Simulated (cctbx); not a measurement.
**Diagnosing a refinement**

Cell a = 6.2390 Å, b = 6.2390 Å, c = 19.4480 Å, α = 90.00°, β = 90.00°, γ = 120.00°; space group R-3 (no. 148).

The data are simulated with cctbx, not measured: Mo Kα, λ = 0.71073 Å, to d = 0.75 Å, 95 % of the full sphere, strongest reflection 5000 counts, noise from counting, a 3 % proportional error and a noise floor of 15 counts (s.d.); no absorption.

An isotropic refinement with weights 1/σ² prints:

```text
Rint 0.059, 363 unique reflections to 0.76 A
cycle     R1     wR2    GooF  max shift (A)
   1  0.2542  0.4944  12.334   0.10399
  12  0.0261  0.0498   1.241   0.00178
final R1 0.0270 wR2 0.0546 GooF 1.361  parameters 12  data/parameter 30.2
atom        x        y        z      Ueq    occ   su(xyz)  su(Uiso or U11)
Ag1    0.33333  0.66667  0.02559   0.0202  1.000  0.00004  0.0002
As1    0.00000  0.00000  0.16402   0.0209  1.000  0.00005  0.0003
S1     0.71892  0.66676  0.10229   0.0246  1.000  0.00030  0.0003
S2     0.65764 -0.00511  0.28853   0.8830  1.000  0.00896  0.0299
difference map: max 1.45 min -1.41 rms 0.31
Q1    0.0000  0.0000  0.0560    6    1.45  2.10 A from S2
Q2    0.9986  0.3156  0.1533   18    1.26  1.03 A from S1
Q3    0.0465  0.1631  0.9743   18    1.10  1.63 A from S2
Q4    0.0000  0.0000  0.4394    6    1.05  1.56 A from Ag1
Q5    0.0000  0.0000  0.1113    6    1.02  1.02 A from As1
Q6    0.0010  0.3437  0.4206   18    1.01  0.39 A from S1
```

**Question.** Can this result stand? If not, what is the likely fault?

Mend it. The fault: spurious atom: S2. Against the right model at the same level, R1 goes from 0.0244 to 0.0270 and GooF from 1.12 to 1.36 and S2 takes U = 0.88 Å². A site with no density behind it hides by a very large U or drifts. The fit had not settled when the cycles ran out.

The compound is AgAsS3. The right model at the same level gives:

```text
Rint 0.059, 363 unique reflections to 0.76 A
cycle     R1     wR2    GooF  max shift (A)
   1  0.2032  0.3988   9.893   0.10697
   2  0.0244  0.0452   1.122   0.00003
final R1 0.0244 wR2 0.0452 GooF 1.122  parameters 8  data/parameter 45.4
atom        x        y        z      Ueq    occ   su(xyz)  su(Uiso or U11)
Ag1    0.33333  0.66667  0.02560   0.0203  1.000  0.00003  0.0002
As1    0.00000  0.00000  0.16402   0.0209  1.000  0.00004  0.0002
S1     0.71877  0.66678  0.10222   0.0246  1.000  0.00024  0.0003
difference map: max 1.29 min -1.24 rms 0.29
Q1    0.0000  0.0000  0.0563    6    1.29  2.09 A from As1
Q2    0.0009  0.3170  0.1536   18    1.20  1.04 A from S1
Q3    0.9994  0.3377  0.4205   18    1.16  0.42 A from S1
Q4    0.0503  0.1661  0.9752   18    1.02  1.98 A from S1
Q5    0.0000  0.0000  0.1114    6    0.97  1.02 A from As1
Q6    0.0000  0.0000  0.4400    6    0.94  1.58 A from Ag1
```

This is a model crystal, built by substitution and not relaxed, with assumed displacement parameters.

Wall times of the underlying runs (cctbx, AgAsS3), all on 1 thread of Arm Neoverse V2, shared host:

| run | wall time |
| --- | --- |
| refinement | 0.41 s |
| refinement (altered settings) | 0.94 s |

[Middle refinement cycles are left out of these outputs.]

[Logs are printed without paths, hosts, clocks, repeated set-up lines and the standing remarks that a program may print on its own settings, such as how far it seeks lower states.]
